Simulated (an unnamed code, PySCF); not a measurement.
Constitutional and geometric isomers with formula C5H4. Gas-phase values, no solvent. Strings in code marks are SMILES.

Quantity: electronic energy of isomers of C5H4 relative to `C#CC#CC`, in eV. The restricted reference of `C#CC1C=C1`, `C#CC=C=C`, `C=C=C=C=C`, `C#CC1=CC1` and `C#CC#CC` is unstable towards unrestricted orbitals.

Level 1: frozen-core CCSDT(Q)/6-31g // PBE0-D3(BJ)/def2-TZVP (unnamed code)
Level 2: frozen-core CCSD(T)/6-31g // PBE0-D3(BJ)/def2-TZVP (unnamed code)
Level 3: PBE-D3(BJ)/def2-TZVP // PBE0-D3(BJ)/def2-TZVP (PySCF)
Level 4: PBE/6-31G* // PBE0-D3(BJ)/def2-TZVP (PySCF)

```tsv
species	level 1	level 2	level 3	level 4
`C#CC=C=C`	0.214	0.208	0.234	0.269
`C#CC1C=C1`	…	1.62	1.19	…
`C#CC1=CC1`	1.42	1.41	0.96	0.91
`C#CCC#C`	0.46	0.46	0.70	…
`C=C=C=C=C`	0.418	0.408	…	…
```

Q: Complete the blanks.

A: 
- `C#CC1C=C1`, level 1: 1.63
- `C#CC1C=C1`, level 4: 1.21
- `C#CCC#C`, level 4: 0.83
- `C=C=C=C=C`, level 3: -0.012
- `C=C=C=C=C`, level 4: -0.051
